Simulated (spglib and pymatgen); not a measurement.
Simulated powder pattern, Cu Kα, λ = 1.54184 Å (kinematic, ideal powder, no thermal factors, no anomalous dispersion; the 14 strongest lines at most, above 1 %, up to 2θ = 90°):

| 2θ (°) | I/Imax (%) |
|---|---|
| 34.23 | 23 |
| 37.25 | 100 |
| 38.36 | 33 |
| 43.74 | 9.0 |
| 45.30 | 36 |
| 47.37 | 25 |
| 50.08 | 13 |
| 50.96 | 25 |
| 58.78 | 7.4 |
| 62.52 | 15 |
| 70.53 | 7.4 |
| 72.11 | 17 |
| 81.34 | 9.8 |
| 81.47 | 12 |

Question: Which structure gives this pattern?
A. Ce(Ge2Rh3)2, P-6m2 (No. 187), a = b = 7.1685 Å, c = 3.8384 Å, α = β = 90.00°, γ = 120.00°
B. CeSi3Rh, I4mm (No. 107), a = b = 4.2214 Å, c = 9.8281 Å, α = β = γ = 90.00°
C. LaGe3Rh, I4mm (No. 107), a = b = 4.4322 Å, c = 10.1013 Å, α = β = γ = 90.00°
D. CeGe3Rh, I4mm (No. 107), a = b = 4.4036 Å, c = 10.0527 Å, α = β = γ = 90.00°

Answer: A, Ce(Ge2Rh3)2, P-6m2 (No. 187), a = b = 7.1685 Å, c = 3.8384 Å, α = β = 90.00°, γ = 120.00°

Other candidates: CeGe3Rh, DFT-relaxed, Materials Project mp-13121; LaGe3Rh, DFT-relaxed, Materials Project mp-13123; CeSi3Rh, DFT-relaxed, Materials Project mp-1070394.

Structure: Materials Project mp-1103596, relaxed with DFT. Worked out with spglib and pymatgen to 0.01 Å.
